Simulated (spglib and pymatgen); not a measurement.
**YZnPd: one structure**

Here is the system:

```cif
data_Pd4Y4Zn4
_chemical_formula_sum 'Y4 Zn4 Pd4'
_space_group_name_H-M_alt 'P 1'
_space_group_IT_number 1
_cell_length_a 7.00896
_cell_length_b 4.08813
_cell_length_c 8.14452
_cell_angle_alpha 90.000
_cell_angle_beta 90.000
_cell_angle_gamma 90.000
loop_
_space_group_symop_operation_xyz
  'x, y, z'
loop_
_atom_site_label
_atom_site_type_symbol
_atom_site_fract_x
_atom_site_fract_y
_atom_site_fract_z
_atom_site_occupancy
Y1 Y 0.04611 0.25000 0.30949 1
Y2 Y 0.95389 0.75000 0.69051 1
Y3 Y 0.45389 0.75000 0.80949 1
Y4 Y 0.54611 0.25000 0.19051 1
Zn1 Zn 0.63713 0.25000 0.56511 1
Zn2 Zn 0.36287 0.75000 0.43489 1
Zn3 Zn 0.86287 0.75000 0.06511 1
Zn4 Zn 0.13713 0.25000 0.93489 1
Pd1 Pd 0.25287 0.25000 0.61728 1
Pd2 Pd 0.74713 0.75000 0.38272 1
Pd3 Pd 0.24713 0.75000 0.11728 1
Pd4 Pd 0.75287 0.25000 0.88272 1
```

Question: Determine the space group and list the independent atoms.

Answer: Orthorhombic, point group mmm, Pearson symbol oP12; the primitive cell holds 12 atoms. Sites, in one of the equivalent choices of origin:

Space group Pnma (No. 62); a = 7.0090 Å, b = 4.0881 Å, c = 8.1445 Å, α = 90.00°, β = 90.00°, γ = 90.00°

```
atom  site  symmetry       x       y       z
----  ----  --------  ------  ------  ------
Y       4c       .m.  0.0461  0.2500  0.3095
Zn      4c       .m.  0.1371  0.2500  0.9349
Pd      4c       .m.  0.2471  0.7500  0.1173
```

The structure is the DFT-relaxed one (GGA, GGA+U or r2SCAN) of Materials Project entry mp-1095522. (spglib and pymatgen; tolerance 0.01 Å.)
